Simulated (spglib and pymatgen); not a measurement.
Space group P-1 (No. 2); a = 5.485 Å, b = 6.513 Å, c = 7.517 Å, α = 80.85°, β = 87.06°, γ = 71.80°

| atom | site | symmetry | x | y | z |
|---|---|---|---|---|---|
| Mg | 2i | 1 | 0.6698 | 0.3436 | 0.3546 |
| Cr | 2i | 1 | 0.2794 | 0.1589 | 0.1772 |
| P | 2i | 1 | 0.1848 | 0.6855 | 0.0915 |
| P | 2i | 1 | 0.2214 | 0.2000 | 0.6178 |
| O | 2i | 1 | 0.8981 | 0.3103 | 0.1028 |
| O | 2i | 1 | 0.3016 | 0.8630 | 0.1089 |
| O | 2i | 1 | 0.3552 | 0.4564 | 0.1741 |
| O | 2i | 1 | 0.3911 | 0.3488 | 0.5700 |
| O | 2i | 1 | 0.0242 | 0.2251 | 0.4747 |
| O | 2i | 1 | 0.0848 | 0.2755 | 0.8023 |
| O | 2i | 1 | 0.6199 | 0.0421 | 0.3250 |

Question: Do the factor-group analysis of the Γ-point phonons.

Answer: Point group -1, 22 atoms in the primitive cell, 66 modes. Γ = 33Ag + 33Au. Acoustic: 3Au. IR active: 30Au. Raman active: 33Ag. Silent: none. (Labels as in phonopy's character tables, standard setting.)

Coordinates from mp-1042039 of the Materials Project (computed, not measured). By spglib and pymatgen, symprec 0.01 Å.
